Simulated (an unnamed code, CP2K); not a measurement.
An unnamed-code input for a self-consistent single point of BaAlGeH (P3m1, 4 atoms in the cell) (DFT, LDA (PW92), plane waves, PAW files made with PBE):

Input for the unnamed code:
```yaml
# BaAlGeH
crystal:
  lattice:
    - [4.312711, 0.000000, 0.000000]
    - [-2.156356, 3.734917, 0.000000]
    - [0.000000, 0.000000, 5.166658]
  atoms:
    - { symbol: Ba, position: [0.333333, 0.666667, 0.099020] }
    - { symbol: Al, position: [0.000000, 0.000000, 0.641350] }
    - { symbol: Ge, position: [0.666667, 0.333333, 0.552740] }
    - { symbol: H, position: [0.000000, 0.000000, 0.972890] }
kpoints:
  mp_grid: { grid: [5, 5, 3] }
hamiltonian:
  xc: lda
  pseudopotentials: { paw: { folder: ./paw }, kind: paw }
scf:
  occupations: { method: fermi_dirac, width: 0.01 eV }
output:
  forces: true
  eigenvalues: true
  stress: true
```

Question: Write the same calculation as an input for CP2K.

Answer: One input that does it (others would too):

```
&GLOBAL
  PROJECT run
  RUN_TYPE ENERGY_FORCE
  PRINT_LEVEL LOW
&END GLOBAL
&FORCE_EVAL
  METHOD Quickstep
  STRESS_TENSOR ANALYTICAL
  &DFT
    BASIS_SET_FILE_NAME BASIS_MOLOPT
    POTENTIAL_FILE_NAME GTH_POTENTIALS
    &QS
      METHOD GPW
      EPS_DEFAULT 1E-10
    &END QS
    &MGRID
      CUTOFF 500
      REL_CUTOFF 60
      NGRIDS 5
    &END MGRID
    &SCF
      SCF_GUESS ATOMIC
      EPS_SCF 1E-7
      MAX_SCF 100
      ADDED_MOS 4
      &DIAGONALIZATION
        ALGORITHM STANDARD
      &END DIAGONALIZATION
      &MIXING
        METHOD BROYDEN_MIXING
        ALPHA 0.3
        NBUFFER 8
        BETA 1.5
      &END MIXING
      &SMEAR ON
        METHOD FERMI_DIRAC
        ELECTRONIC_TEMPERATURE [K] 116.05
      &END SMEAR
    &END SCF
    &KPOINTS
      SCHEME MONKHORST-PACK 5 5 3
    &END KPOINTS
    &XC
      &XC_FUNCTIONAL PADE
      &END XC_FUNCTIONAL
    &END XC
    &PRINT
      &MO
        EIGENVALUES T
        OCCUPATION_NUMBERS T
        NDIGITS 8
        FILENAME mo
        &EACH
          QS_SCF 0
        &END EACH
        ADD_LAST NUMERIC
      &END MO
      &MULLIKEN OFF
      &END MULLIKEN
    &END PRINT
  &END DFT
  &SUBSYS
    &CELL
      A 4.31271100 0.00000000 0.00000000
      B -2.15635600 3.73491700 0.00000000
      C 0.00000000 0.00000000 5.16665800
      PERIODIC XYZ
    &END CELL
    &COORD
      SCALED
      Ba       0.33333300     0.66666700     0.09902000
      Al       0.00000000     0.00000000     0.64135000
      Ge       0.66666700     0.33333300     0.55274000
      H        0.00000000     0.00000000     0.97289000
    &END COORD
    &KIND Ba
      BASIS_SET DZVP-MOLOPT-SR-GTH-q10
      POTENTIAL GTH-PADE-q10
    &END KIND
    &KIND Al
      BASIS_SET DZVP-MOLOPT-SR-GTH-q3
      POTENTIAL GTH-PADE-q3
    &END KIND
    &KIND Ge
      BASIS_SET DZVP-MOLOPT-SR-GTH-q4
      POTENTIAL GTH-PADE-q4
    &END KIND
    &KIND H
      BASIS_SET DZVP-MOLOPT-SR-GTH-q1
      POTENTIAL GTH-PADE-q1
    &END KIND
  &END SUBSYS
  &PRINT
    &FORCES ON
    &END FORCES
    &STRESS_TENSOR ON
    &END STRESS_TENSOR
  &END PRINT
&END FORCE_EVAL
```

Basis, cutoffs, solver keys and any potentials are the target program's own. This input uses DFT LDA (Pade form), GPW, DZVP-MOLOPT-SR-GTH basis, GTH-PADE potentials (GTH_POTENTIALS). LDA parametrisations can differ slightly between programs.

The starting cell comes from a database of computed structures (which also holds hypothetical and non-ambient phases and stackings), without a prior relaxation at this level. Its lattice was rescaled by a random factor within 2.5 % of one. For this run, on top of that: lattice scaled by 0.98.
